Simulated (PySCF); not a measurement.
Gas-phase reaction: 2 In(CH₃)₃ ⇌ 2 InCH₃ + C₄H₆ (butadiene) + 3 H₂

Method: PySCF energies plus ideal-gas RRHO corrections (1 bar). † marks an energy on the PBE0/def2-TZVP geometry and frequencies; other levels use their own. All species are closed-shell singlets. In: scalar-relativistic def2 core potential, no spin-orbit coupling. InCH₃: computed as isolated molecules; such fragments, hydroxides, amides, oligomers or adducts are transient or little studied in the gas.

r2SCAN/def2-TZVP† gives ΔH°(298 K) = 289 kJ.

### Question
What do PBE/def2-SVP, LDA/def2-TZVP†, PBE0/def2-SVP† give?

### Answer
PBE/def2-SVP: 251 kJ; LDA/def2-TZVP†: 371 kJ; PBE0/def2-SVP†: 296 kJ. For scale, ΔH°(298 K) is 289 kJ at this level, 300 kJ at ωB97M-V/def2-TZVP†, and runs from 154 to 371 kJ over the 15 levels computed.
